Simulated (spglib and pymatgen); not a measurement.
Space group P4₂/mnm (No. 136); a = 4.989 Å, b = 4.989 Å, c = 10.259 Å, α = 90.00°, β = 90.00°, γ = 90.00°

| atom | site | symmetry | x | y | z |
|---|---|---|---|---|---|
| Na | 4e | 2.mm | 0.0000 | 0.0000 | 0.3325 |
| Nb | 2a | m.mm | 0.0000 | 0.0000 | 0.0000 |
| F | 8j | ..m | 0.3124 | 0.3124 | 0.3498 |
| F | 4f | m.2m | 0.2787 | 0.2787 | 0.0000 |

In the conventional cell, repeated periodically, the F atom at (0.3124, 0.3124, 0.3498) of the first cell is replaced by Sc; no atom relaxes.

**Question.** Give the symmetry of the changed crystal and its independent sites.

**Answer.** Monoclinic, point group m (order 2, from 16), Pearson symbol mS36. Sites in one of the equivalent settings:

Space group Cm (No. 8); a = b = 7.055 Å, c = 10.259 Å, α = β = γ = 90.00°

```tsv
atom	site	symmetry	x	y	z
Na	2a	m	0.0000	0.0000	0.3325
Na	2a	m	0.0000	0.0000	0.6675
Na	2a	m	0.0000	0.5000	0.8325
Na	2a	m	0.0000	0.5000	0.1675
Nb	2a	m	0.0000	0.0000	0.0000
Nb	2a	m	0.0000	0.5000	0.5000
F	2a	m	0.1876	0.5000	0.6502
Sc	2a	m	0.3124	0.0000	0.3498
F	4b	1	0.0000	0.1876	0.1502
F	4b	1	0.0000	0.1876	0.8498
F	2a	m	0.3124	0.0000	0.6502
F	2a	m	0.1876	0.5000	0.3498
F	2a	m	0.2787	0.0000	0.0000
F	2a	m	0.7213	0.0000	0.0000
F	4b	1	0.5000	0.2787	0.5000
```

The structure is the DFT-relaxed one (GGA, GGA+U or r2SCAN) of Materials Project entry mp-9753. Analysis: spglib and pymatgen, 0.01 Å.
